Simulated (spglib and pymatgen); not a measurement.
**Eu3Sn structure problem**

```cif
data_Eu6Sn2
_chemical_formula_sum 'Eu6 Sn2'
_space_group_name_H-M_alt 'P63/mmc'
_space_group_IT_number 194
_space_group_name_Hall '-P 6c 2c'
_cell_length_a 7.26331
_cell_length_b 7.26331
_cell_length_c 5.71758
_cell_angle_alpha 90.000
_cell_angle_beta 90.000
_cell_angle_gamma 120.000
loop_
_atom_site_label
_atom_site_type_symbol
_atom_site_symmetry_multiplicity
_atom_site_Wyckoff_symbol
_atom_site_fract_x
_atom_site_fract_y
_atom_site_fract_z
_atom_site_occupancy
Eu1 Eu 6 h 0.17575 0.35150 0.25000 1
Sn1 Sn 2 d 0.66667 0.33333 0.25000 1
```

Question: Compute the powder pattern for Cu Kα1 radiation (λ = 1.54056 Å).

Answer: Simulated powder pattern, Cu Kα1, λ = 1.54056 Å (kinematic, ideal powder, no thermal factors, no anomalous dispersion; the 30 strongest lines at most, above 1 %, up to 2θ = 90°):

| 2θ (°) | d (Å) | I/Imax (%) | hkl |
|---|---|---|---|
| 20.98 | 4.231 | 2.5 | (1 0 -1 1) |
| 28.35 | 3.145 | 24 | (2 0 -2 0) |
| 31.26 | 2.859 | 25 | (0002) |
| 32.46 | 2.756 | 100 | (2 0 -2 1) |
| 37.81 | 2.377 | 1.5 | (2 1 -3 0) |
| 42.71 | 2.115 | 16 | (2 0 -2 2) |
| 46.07 | 1.969 | 1.7 | (3 0 -3 1) |
| 49.84 | 1.828 | 1.4 | (2 1 -3 2) |
| 50.20 | 1.816 | 19 | (2 2 -4 0) |
| 56.40 | 1.630 | 21 | (2 0 -2 3) |
| 58.66 | 1.573 | 2.8 | (4 0 -4 0) |
| 60.34 | 1.533 | 21 | (2 2 -4 2) |
| 61.06 | 1.516 | 15 | (4 0 -4 1) |
| 65.22 | 1.429 | 3.0 | (0004) |
| 66.80 | 1.399 | 1.0 | (3 2 -5 1) |
| 67.98 | 1.378 | 3.6 | (4 0 -4 2) |
| 72.59 | 1.301 | 3.2 | (2 0 -2 4) |
| 78.85 | 1.213 | 7.3 | (4 0 -4 3) |
| 80.78 | 1.189 | 2.2 | (4 2 -6 0) |
| 82.88 | 1.164 | 12 | (4 2 -6 1) |
| 86.60 | 1.123 | 8.0 | (2 2 -4 4) |
| 89.14 | 1.098 | 3.5 | (4 2 -6 2) |

Structure: Materials Project mp-867368, relaxed with DFT. Analysis: spglib and pymatgen, 0.01 Å.
